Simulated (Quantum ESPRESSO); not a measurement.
# AlN/SiC(110) interfaces, stepped through the in-plane cubic lattice constant, part 4 of 10

What law, if any, do the results for AlN/SiC(110) interfaces follow against the in-plane cubic lattice constant?

Quantum ESPRESSO 7.5; plane-wave DFT, PBE, GBRV ultrasoft pseudopotentials.

So far. Step 5 (Relaxing cell and ions, 4.34 Å):  The last row is no step: it is a fresh SCF in the final cell with a new plane-wave basis, +0 meV from the row before.

The structure was built from a prototype and need not be the compound's stable phase.

## Step 6: SCF with pw.x, 4.34 Å

The input, m0.bulk.in:

```
&control
  prefix = 'm0.bulk'
  outdir = './out'
  pseudo_dir = './pseudo'
  calculation = 'scf'
  tprnfor = .true.
/
&system
  ibrav = 0
  nat = 4
  ntyp = 2
  ecutwfc = 40
  ecutrho = 200
  occupations = 'smearing'
  smearing = 'fd'
  degauss = 0.002
  nbnd = 12
/
&electrons
  conv_thr = 1e-09
  mixing_beta = 0.4
  electron_maxstep = 120
/
ATOMIC_SPECIES
  Si  28.0850  si_pbe_v1.uspp.F.UPF
  C   12.0110  c_pbe_v1.2.uspp.F.UPF
CELL_PARAMETERS angstrom
  4.34000000000000 0.00000000000000 0.00000000000000
  0.00000000000000 3.06884343000000 0.00000000000000
  0.00000000000000 0.00000000000000 3.10837685200000
ATOMIC_POSITIONS crystal
  Si  -0.000614616300 0.000000000000 0.000000000000
  C   0.250614043000 0.500000000000 0.000000000000
  Si  0.499385464500 0.500000000000 0.500000000000
  C   0.750615108800 0.000000000000 0.500000000000
K_POINTS automatic
  6 8 8 0 0 0
```

Run with:

```bash
> OMP_NUM_THREADS=1 mpirun -n 4 pw.x -nk 4 -in m0.bulk.in > m0.bulk.out
```

What it wrote:

```text
[banner, memory and clock lines left out]
Program PWSCF v.7.5 starts
[citation notice left out]

[...]
Message from routine setup:
[...]
bravais-lattice index     =            0
     lattice parameter (alat)  =       8.2014  a.u.
     unit-cell volume          =     279.3796 (a.u.)^3
     number of atoms/cell      =            4
     number of atomic types    =            2
     number of electrons       =        16.00
     number of Kohn-Sham states=           12
     kinetic-energy cutoff     =      40.0000  Ry
     charge density cutoff     =     200.0000  Ry
     scf convergence threshold =      1.0E-09
     mixing beta               =       0.4000
     number of iterations used =            8  plain     mixing
     Exchange-correlation= SLA  PW   PBE  PBE
                           (   1   4   3   4   0   0   0)

[...]
PseudoPot. # 1 for Si read from file:
     ./pseudo/si_pbe_v1.uspp.F.UPF
     Pseudo is Ultrasoft + core correction, Zval =  4.0
     Generated by new atomic code, or converted to UPF format
     Using radial grid of  899 points,  6 beta functions with:
                l(1) =   0
                l(2) =   0
                l(3) =   1
                l(4) =   1
                l(5) =   2
                l(6) =   2
     Q(r) pseudized with  8 coefficients,  rinner =    0.900   0.900   0.900
                                                       0.900   0.900

     PseudoPot. # 2 for C  read from file:
     ./pseudo/c_pbe_v1.2.uspp.F.UPF
     Pseudo is Ultrasoft + core correction, Zval =  4.0
     Generated by new atomic code, or converted to UPF format
     Using radial grid of  721 points,  4 beta functions with:
                l(1) =   0
                l(2) =   0
                l(3) =   1
                l(4) =   1
     Q(r) pseudized with  8 coefficients,  rinner =    1.100   1.100   1.100

     atomic species   valence    mass     pseudopotential
     Si                4.00    28.08500     Si( 1.00)
     C                 4.00    12.01100     C ( 1.00)

      4 Sym. Ops. (no inversion) found

[...]
number of k points=   100  Fermi-Dirac smearing, width (Ry)=  0.0020

     Number of k-points >= 100: set verbosity='high' to print them.

     Dense  grid:    13361 G-vectors     FFT dimensions: (  40,  27,  27)

     Smooth grid:     9565 G-vectors     FFT dimensions: (  36,  24,  24)

     Initial potential from superposition of free atoms

     starting charge      15.9986, renormalised to      16.0000
     Starting wfcs are   16 randomized atomic wfcs

     per-process dynamical memory:    21.3 Mb

     Self-consistent Calculation

     iteration #  1     ecut=    40.00 Ry     beta= 0.40
     Davidson diagonalization with overlap
     ethr =  1.00E-02,  avg # of iterations =  3.4

     total energy              =     -42.09541040 Ry
     estimated scf accuracy    <       0.86568472 Ry

     iteration #  2     ecut=    40.00 Ry     beta= 0.40
[...]
total energy              =     -42.22941328 Ry
     estimated scf accuracy    <       0.03032940 Ry

     iteration #  3     ecut=    40.00 Ry     beta= 0.40
[...]
total energy              =     -42.23290827 Ry
     estimated scf accuracy    <       0.00855657 Ry

     iteration #  4     ecut=    40.00 Ry     beta= 0.40
[...]
total energy              =     -42.23355195 Ry
     estimated scf accuracy    <       0.00072378 Ry

     iteration #  5     ecut=    40.00 Ry     beta= 0.40
[...]
total energy              =     -42.23356218 Ry
     estimated scf accuracy    <       0.00030114 Ry

     iteration #  6     ecut=    40.00 Ry     beta= 0.40
[...]
total energy              =     -42.23356192 Ry
     estimated scf accuracy    <       0.00005416 Ry

[...]
iteration #  9     ecut=    40.00 Ry     beta= 0.40
[...]
total energy              =     -42.23358596 Ry
     estimated scf accuracy    <       0.00000018 Ry

     iteration # 10     ecut=    40.00 Ry     beta= 0.40
[...]
total energy              =     -42.23358609 Ry
     estimated scf accuracy    <          5.1E-09 Ry

     iteration # 11     ecut=    40.00 Ry     beta= 0.40
[...]
total energy              =     -42.23358609 Ry
     estimated scf accuracy    <          1.6E-09 Ry

     iteration # 12     ecut=    40.00 Ry     beta= 0.40
[...]
End of self-consistent calculation

     Number of k-points >= 100: set verbosity='high' to print the bands.

     the Fermi energy is    10.0865 ev

!    total energy              =     -42.23358609 Ry
     estimated scf accuracy    <          3.8E-11 Ry
     smearing contrib. (-TS)   =      -0.00000000 Ry
     internal energy E=F+TS    =     -42.23358609 Ry

     The total energy is F=E-TS. E is the sum of the following terms:
     one-electron contribution =      11.19394761 Ry
     hartree contribution      =       4.66966878 Ry
     xc contribution           =     -16.24000070 Ry
     ewald contribution        =     -41.85720178 Ry

     convergence has been achieved in  12 iterations

     Forces acting on atoms (cartesian axes, Ry/au):

     atom    1 type  1   force =    -0.00018103    0.00000000    0.00000000
     atom    2 type  2   force =     0.00018325    0.00000000    0.00000000
     atom    3 type  1   force =    -0.00018103    0.00000000    0.00000000
     atom    4 type  2   force =     0.00017882    0.00000000    0.00000000

     Total force =     0.000362     Total SCF correction =     0.000001

[...]
```

The job ended after 14 s (4 MPI ranks of Intel Xeon at 2.70GHz, shared host; peak memory 0.29 GiB).

Numbers from this step:

| Property | Result |
| --- | --- |
| free energy | -574.6172 eV |
| Fermi energy | 10.09 eV |
| valence top, on the run's zero | 9.501 eV |
| conduction bottom, on the run's zero | 10.78 eV |
| gap by band count | 1.275 eV |

## Step 7: Potential by pp.x, 4.34 Å

The input, m0.bulk.pot.in:

```
&inputpp
  prefix = 'm0.bulk'
  outdir = './out'
  filplot = 'm0.bulk.pot.dat'
  plot_num = 11
/
```

Run with:

```bash
> OMP_NUM_THREADS=1 mpirun -n 4 pp.x -in m0.bulk.pot.in > m0.bulk.pot.out
```

What it wrote:

```text
[banner, memory and clock lines left out]
Program POST-PROC v.7.5 starts

          URL

     ./out/m0.bulk.save/

     IMPORTANT: XC functional enforced from input :
     Exchange-correlation= PBE
                           (   1   4   3   4   0   0   0)
     Any further DFT definition will be discarded
     Please, verify this is what you really want

     Calling punch_plot, plot_num =  11
     Writing data to file  m0.bulk.pot.dat
     Message from routine chdens:
     namelist plot not found or invalid, exiting
```

Elapsed: 1.7 s, on 4 MPI ranks; peak memory 0.09 GiB; 4.9 s of CPU time.

Electrostatic potential energy of an electron; zero at the highest filled level of the SCF mesh. The potential energy, planar mean by z:

```csv
z (Å),"potential energy, planar mean (eV)"
0.00,-12.1
0.12,-11.5
0.23,-10.1
0.35,-8.12
0.46,-6.01
0.58,-4.26
0.69,-3.18
0.81,-2.95
0.92,-3.63
1.04,-5.07
1.15,-7.05
1.27,-9.16
1.38,-10.9
1.50,-11.9
1.61,-11.9
1.73,-10.9
1.84,-9.16
1.96,-7.05
2.07,-5.07
2.19,-3.63
2.30,-2.95
2.42,-3.18
2.53,-4.26
2.65,-6.01
2.76,-8.12
2.88,-10.1
2.99,-11.5
```

[end of part 4 of 10]

[Logs are printed without paths, hosts, clocks, repeated set-up lines and the standing remarks that a program may print on its own settings, such as how far it seeks lower states.]

[Hosts, paths, dates, database ids (printed as entryN), source tags and the programs' standing remarks are cut or masked in the printed files.]

[Maps of the electrostatic potential energy from the unnamed code leave out the sawtooth potential of an applied field or a dipole correction, so their vacuum need not be flat; planar profiles and work functions include it.]
